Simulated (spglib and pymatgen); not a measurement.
Film: Ga(MoS2)4, R3m, hexagonal axes (No. 160), a = b = 6.9871 Å, c = 16.8367 Å, α = β = 90.00°, γ = 120.00°.

Substrate: InP, F-43m (No. 216), a = b = c = 5.9039 Å, α = β = γ = 90.00°; face (110).

### Question
Find a small coincidence cell for low-index faces of Ga(MoS2)4 on InP (110), and its misfit.

### Answer
Several could match; the one computed here: lattice matching after Zur and McGill, cells up to 250 Å², about 3 % in length and 1 % in angle, strain as put on the film; geometry alone, chemistry at the interface ignored.

| film face | film meshes | substrate meshes | area (Å²) | side 1 (Å) | side 2 (Å) | angle (°) | strain 1 (%) | strain 2 (%) |
|---|---|---|---|---|---|---|---|---|
| (001) | none | – | – | – | – | – | – | – |
| (100) | none | – | – | – | – | – | – | – |
| (110) | 3 | 8 | 197.2 | 11.81 | 16.70 | 90.0 | -1.0 | -2.3 |
| (012) | none | – | – | – | – | – | – | – |

InP: Structure: Materials Project mp-20351, relaxed with DFT.

Structure: Materials Project mp-559694, relaxed with DFT. By spglib and pymatgen, symprec 0.01 Å.
